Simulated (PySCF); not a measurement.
Gas-phase reaction: 3 SiH3Cl + 2 C3H4 (cyclic) → 2 (CH3)2Si + SiHCl3 + C2H4

Computed with PySCF and rigid-rotor harmonic-oscillator thermochemistry at 1 bar. † marks an energy on the PBE0/def2-TZVP geometry and frequencies; other levels use their own. MP2 and CCSD(T) freeze the core. All species are closed-shell singlets. No R ln 2 is added for the mirror-image form of (CH3)2Si. (CH3)2Si: computed as isolated molecules; such fragments, hydroxides, amides, oligomers or adducts are transient or little studied in the gas. MP2 isn't extrapolated to the basis-set limit; its ΔH°(298 K) is -244.6 kJ in def2-SVP and -278.5 kJ in def2-TZVPP. CCSD(T) isn't extrapolated to the basis-set limit; its ΔH°(298 K) is -264.5 kJ in def2-SVP and -298.0 kJ in def2-TZVPP. The harmonic model lacks anharmonicity and excited electronic states, which grow with temperature; levels with a mode under 35 cm⁻¹ are left out. Internal rotation in (CH3)2Si is treated as a harmonic vibration of one conformer, which makes the entropy rough.

ΔH° and ΔS° at 298 K: BLYP/def2-TZVP† -273 kJ, -110 J/K; CCSD(T)/def2-TZVPP† -298 kJ, -110 J/K; MP2/def2-SVP† -245 kJ, -110 J/K; MP2/def2-TZVPP† -278 kJ, -110 J/K; PBE/def2-SVP -267 kJ, -109 J/K.

With the heat capacities included, give log10 K (1 bar) at 600, 800, 1000, 1800, 2500 K from BLYP/def2-TZVP†, CCSD(T)/def2-TZVPP†, MP2/def2-SVP†, MP2/def2-TZVPP†, PBE/def2-SVP.


| T (K) | BLYP/def2-TZVP† | CCSD(T)/def2-TZVPP† | MP2/def2-SVP† | MP2/def2-TZVPP† | PBE/def2-SVP |
|---|---|---|---|---|---|
| 600 | 18.2 | 20.4 | 15.8 | 18.7 | 17.8 |
| 800 | 12.4 | 14.0 | 10.6 | 12.8 | 12.1 |
| 1000 | 8.9 | 10.2 | 7.4 | 9.2 | 8.7 |
| 1800 | 2.7 | 3.5 | 1.9 | 2.9 | 2.6 |
| 2500 | 0.6 | 1.1 | 0.0 | 0.7 | 0.6 |
